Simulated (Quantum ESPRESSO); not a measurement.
Field gradients of BaO from a PBE PAW density (pw.x of a modified build of Quantum ESPRESSO, JTH datasets) with the all-electron reconstruction of Petrilli and co-workers, 22.5 Ha, k-mesh 6×6×4 through Γ:

```
BaO
1.0
    4.40477     0.00000     0.00000
   -2.20239     3.81464     0.00000
    0.00000     0.00000     6.47347
Ba O
2 2
Direct
  0.66667   0.33333   0.48566
  0.33333   0.66667   0.98566
  0.66667   0.33333   0.88934
  0.33333   0.66667   0.38934
```
The cell was made here from a computed Materials Project entry: strained by -2 % along the unique axis and by +1 % across it, atoms relaxed (PBE without dispersion, pw.x of Quantum ESPRESSO, symmetry kept). The parent is BaO in P6₃mc; whether this form has been observed was not checked. Stability against distortions was not tested.

Vzz is the sum of three terms, each taken along its main axis: the smooth valence density, the ions (nucleus and frozen core) with the augmentation charges of all other spheres, and the all-electron minus smooth density in the atom's own sphere. The split hangs on the datasets.  Cores are frozen. Against all-electron runs on small test molecules, this scheme's |Vzz| missed by −2 to +6 % on O. Ba had no test against all-electron runs. Spin–orbit coupling is left out, a limit on Ba.

| site | smooth valence density | ions and other spheres | own sphere | Vzz (a.u.) |
|---|---|---|---|---|
| Ba (atoms 1, 2) | -0.003 | 0.009 | [?] | [?] |
| O (atoms 3, 4) | 0.022 | -0.010 | [?] | [?] |

Q: Complete the blanks.

A: 
- Ba (atoms 1, 2), own sphere: 0.473
- Ba (atoms 1, 2), Vzz (a.u.): 0.479
- O (atoms 3, 4), own sphere: 0.041
- O (atoms 3, 4), Vzz (a.u.): 0.053
